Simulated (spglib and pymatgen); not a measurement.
Space group Pm-3m (No. 221); a = b = c = 5.0459 Å, α = β = γ = 90.00°

```json
[
 {"atom": "Ce", "site": "3c", "symmetry": "4/mm.m", "x": "0.0000", "y": "0.5000", "z": "0.5000"},
 {"atom": "In", "site": "1a", "symmetry": "m-3m", "x": "0.0000", "y": "0.0000", "z": "0.0000"},
 {"atom": "C", "site": "1b", "symmetry": "m-3m", "x": "0.5000", "y": "0.5000", "z": "0.5000"}
]
```

Problem. List the spots of the zero-order Laue zone for the beam along [001].

Solution. one of each Friedel pair, out to 0.89 1/Å (kinematic intensities, thin crystal, no double diffraction; above 0.5 % of the strongest):

```
hkl     g (1/Å)  d (Å)  I (%)
------  -------  -----  -----
100       0.198  5.046    4.1
010       0.198  5.046    4.1
200       0.396  2.523    100
020       0.396  2.523    100
210       0.443  2.257    0.8
2 -1 0    0.443  2.257    0.8
120       0.443  2.257    0.8
1 -2 0    0.443  2.257    0.8
220       0.561  1.784     52
2 -2 0    0.561  1.784     52
400       0.793  1.261     24
040       0.793  1.261     24
420       0.886  1.128     18
4 -2 0    0.886  1.128     18
240       0.886  1.128     18
2 -4 0    0.886  1.128     18
```

The structure is the DFT-relaxed one (GGA, GGA+U or r2SCAN) of Materials Project entry mp-20992. (spglib and pymatgen; tolerance 0.01 Å.)
